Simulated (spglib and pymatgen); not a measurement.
## HfGaRh in P-62m

```cif
data_Ga3Hf3Rh3
_chemical_formula_sum 'Hf3 Ga3 Rh3'
_space_group_name_H-M_alt 'P-62m'
_space_group_IT_number 189
_space_group_name_Hall 'P -6 -2'
_cell_length_a 7.26550
_cell_length_b 7.26550
_cell_length_c 3.23966
_cell_angle_alpha 90.000
_cell_angle_beta 90.000
_cell_angle_gamma 120.000
loop_
_atom_site_label
_atom_site_type_symbol
_atom_site_symmetry_multiplicity
_atom_site_Wyckoff_symbol
_atom_site_fract_x
_atom_site_fract_y
_atom_site_fract_z
_atom_site_occupancy
Hf1 Hf 3 g 0.60966 0.60966 0.50000 1
Ga1 Ga 3 f 0.27546 0.27546 0.00000 1
Rh1 Rh 2 c 0.33333 0.66667 0.00000 1
Rh2 Rh 1 b 0.00000 0.00000 0.50000 1
```

Q: What layers does a cut along (110) meet, and what is the surface unit cell?

A: Surface mesh 3.240 Å × 12.584 Å, angle 90.0°, area 40.77 Å². The stacking repeats (up to a lateral shift) every 3.633 Å. Layers (atoms within 0.1 Å grouped), per mesh:

```csv
layer,height (Å),atoms,gap to next (Å)
1,0.00,Rh3,0.80
2,0.80,Hf,0.62
3,1.42,Hf2,0.58
4,2.00,Ga,0.63
5,2.63,Ga2,1.00
```

Structure: Materials Project mp-1079842, relaxed with DFT. By spglib and pymatgen, symprec 0.01 Å.
